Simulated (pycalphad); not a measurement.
Computed with pycalphad from the COST 507 light-alloy database (1999), at 1 atm. No gas phase is included, though pure Al would boil below 2777 °C. The database dates from 1999; later assessments differ in places, in temperatures and in the compounds included. Diffusion is slow at the low end, where real alloys seldom reach equilibrium.

## Ta-4.478Al (wt.%): equilibrium cooling sequence

```json
[
 {"T (°C)": "2491.1", "phases above": "liquid", "phases below": "bcc + liquid"},
 {"T (°C)": "1997.3", "phases above": "bcc + liquid", "phases below": "bcc + SIGMA"}
]
```

Changes were sought between steps of 100 K, so a narrower field can be missed.

Database names, with the compositions (at.%) that they take in these runs: SIGMA: Ta 72 Al 27.
